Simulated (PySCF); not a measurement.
Gas-phase reaction: 2 SiF3OH + c-Si3H6 = 3 SiHF2 + 2 SiO + 5 H

Method: PySCF energies plus ideal-gas RRHO corrections (1 bar). † marks an energy on the PBE0/def2-TZVP geometry and frequencies; other levels use their own. MP2 and CCSD(T) freeze the core. 6-31G* has spherical d functions here. Open shells (unrestricted): SiHF2 (multiplicity 2), H (multiplicity 2); the rest are closed-shell singlets. B3LYP is the form with VWN-RPA correlation. SiF3OH, c-Si3H6, SiHF2: computed as isolated molecules; such fragments, hydroxides, amides, oligomers or adducts are transient or little studied in the gas. MP2 isn't extrapolated to the basis-set limit; its ΔH°(298 K) is 1807.3 kJ in def2-SVP and 1880.7 kJ in def2-TZVPP. CCSD(T) isn't extrapolated to the basis-set limit; its ΔH°(298 K) is 1865.7 kJ in def2-SVP and 1952.9 kJ in def2-TZVPP. The harmonic model lacks anharmonicity and excited electronic states, which grow with temperature; levels with a mode under 35 cm⁻¹ are left out. Internal rotation in SiF3OH is treated as a harmonic vibration of one conformer, which makes the entropy rough. Warning, large T1 diagnostic: SiO (CCSD(T)/def2-SVP†).

```json
[
 {"level": "B3LYP/6-31G*", "ΔE electronic, kJ": "1989", "ΔH°(298 K), kJ": "1885", "ΔS°(298 K), J/K": "868", "ΔG°(1800 K), kJ": "306"},
 {"level": "B3LYP/def2-TZVP†", "ΔE electronic, kJ": "1986", "ΔH°(298 K), kJ": "1881", "ΔS°(298 K), J/K": "872", "ΔG°(1800 K), kJ": "296"},
 {"level": "BLYP/def2-TZVP†", "ΔE electronic, kJ": "1875", "ΔH°(298 K), kJ": "1770", "ΔS°(298 K), J/K": "872", "ΔG°(1800 K), kJ": "185"},
 {"level": "CCSD(T)/def2-SVP†", "ΔE electronic, kJ": "1971", "ΔH°(298 K), kJ": "1866", "ΔS°(298 K), J/K": "872", "ΔG°(1800 K), kJ": "281"},
 {"level": "MP2/def2-SVP†", "ΔE electronic, kJ": "1913", "ΔH°(298 K), kJ": "1807", "ΔS°(298 K), J/K": "872", "ΔG°(1800 K), kJ": "223"},
 {"level": "PBE/def2-TZVP†", "ΔE electronic, kJ": "1966", "ΔH°(298 K), kJ": "1861", "ΔS°(298 K), J/K": "872", "ΔG°(1800 K), kJ": "276"},
 {"level": "PBE0/def2-SVP†", "ΔE electronic, kJ": "2070", "ΔH°(298 K), kJ": "1965", "ΔS°(298 K), J/K": "872", "ΔG°(1800 K), kJ": "380"},
 {"level": "r2SCAN/def2-TZVP†", "ΔE electronic, kJ": "2061", "ΔH°(298 K), kJ": "1956", "ΔS°(298 K), J/K": "872", "ΔG°(1800 K), kJ": "371"},
 {"level": "ωB97M-V/def2-TZVP†", "ΔE electronic, kJ": "2054", "ΔH°(298 K), kJ": "1949", "ΔS°(298 K), J/K": "872", "ΔG°(1800 K), kJ": "364"}
]
```
ΔH° is lowest at BLYP/def2-TZVP† and highest at PBE0/def2-SVP†. No reference value is set beside these.
